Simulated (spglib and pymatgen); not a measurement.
Simulated powder pattern, Cu Kα, λ = 1.54184 Å (kinematic, ideal powder, no thermal factors, no anomalous dispersion; the 14 strongest lines at most, above 1 %, up to 2θ = 90°):

```csv
2θ (°),I/Imax (%)
21.51,50
24.12,42
32.54,100
36.02,22
40.91,27
42.44,9.1
43.82,32
49.41,30
50.64,10
54.48,10
56.77,12
60.41,15
62.64,9.1
81.70,12
```

Which structure gives this pattern?
A. SnP3, R-3m, hexagonal axes (No. 166), a = b = 7.3785 Å, c = 10.8335 Å, α = β = 90.00°, γ = 120.00°
B. SnP, Fm-3m (No. 225), a = b = c = 5.5587 Å, α = β = γ = 90.00°
C. Mg2Sn, Fm-3m (No. 225), a = b = c = 6.7603 Å, α = β = γ = 90.00°
D. SnS, Cmcm (No. 63), a = 4.0904 Å, b = 11.7962 Å, c = 4.0903 Å, α = β = γ = 90.00°

A, SnP3, R-3m, hexagonal axes (No. 166), a = b = 7.3785 Å, c = 10.8335 Å, α = β = 90.00°, γ = 120.00°

Other candidates: SnS, DFT-relaxed, Materials Project mp-559676; SnP, DFT-relaxed, Materials Project mp-475; Mg2Sn, DFT-relaxed, Materials Project mp-2343.

Structure: Materials Project mp-7541, relaxed with DFT. Worked out with spglib and pymatgen to 0.01 Å.
